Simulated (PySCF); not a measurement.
Gas-phase reaction: 2 vinylsilane + CHCl + 3 Cl → 2 CH₃SiHCl₂ + C₃H₅ (allyl)

Energies from PySCF, thermal terms from the rigid-rotor harmonic-oscillator model, ideal gas at 1 bar. † marks an energy on the PBE0/def2-TZVP geometry and frequencies. CCSD(T) freezes the core. Open shells (unrestricted): Cl (multiplicity 2), C₃H₅ (allyl) (multiplicity 2); the rest are closed-shell singlets. Spin-orbit splitting is ignored; it lowers the true energy and changes the entropy of Cl. B3LYP is the form with VWN-RPA correlation. CCSD(T) isn't extrapolated to the basis-set limit. Warning, large T1 diagnostic: CHCl (CCSD(T)/def2-SVP†, CCSD(T)/def2-TZVPP†). Warning, spin contamination: C₃H₅ (allyl) (CCSD(T)/def2-SVP†, CCSD(T)/def2-TZVPP†).

| level | ΔH°(298 K), kJ |
|---|---|
| B3LYP/def2-TZVP† | -1425 |
| BLYP/def2-TZVP† | -1385 |
| CCSD(T)/def2-SVP† | -1365 |
| CCSD(T)/def2-TZVPP† | ? |
| M06-2X/def2-TZVP† | -1505 |
| PBE0/def2-QZVP† | ? |
| PBE0/def2-SVP† | ? |
| LDA/def2-TZVP† | ? |
| ωB97M-V/def2-TZVP† | -1503 |

Task: Complete the blanks.

Result: 
- CCSD(T)/def2-TZVPP†, ΔH°(298 K), kJ: -1438
- PBE0/def2-QZVP†, ΔH°(298 K), kJ: -1520
- PBE0/def2-SVP†, ΔH°(298 K), kJ: -1513
- LDA/def2-TZVP†, ΔH°(298 K), kJ: -1688
